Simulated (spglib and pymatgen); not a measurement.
Space group P2₁/c (No. 14); a = 7.2480 Å, b = 13.0385 Å, c = 14.7743 Å, α = γ = 90.00°, β = 90.23°

```csv
atom,site,symmetry,x,y,z
Al,4e,1,0.4194,0.2492,0.1919
Al,4e,1,0.0703,0.9070,0.3199
Al,4e,1,0.0786,0.5909,0.3031
Al,4e,1,0.5695,0.4316,0.3141
Te,4e,1,0.0889,0.2430,0.1087
Te,4e,1,0.4210,0.2621,0.3643
Te,4e,1,0.0755,0.9171,0.1390
Te,4e,1,0.0813,0.5762,0.1305
Te,4e,1,0.5926,0.0936,0.1115
Te,4e,1,0.5749,0.4222,0.1330
```

Q: Do the factor-group analysis of the Γ-point phonons.

A: Point group 2/m, 40 atoms in the primitive cell, 120 modes. Γ = 30Ag + 30Bg + 30Au + 30Bu. Acoustic: Au + 2Bu. IR active: 29Au + 28Bu. Raman active: 30Ag + 30Bg. Silent: none. (Labels as in phonopy's character tables, standard setting.)

Structure: Materials Project mp-29502, relaxed with DFT. By spglib and pymatgen, symprec 0.01 Å.
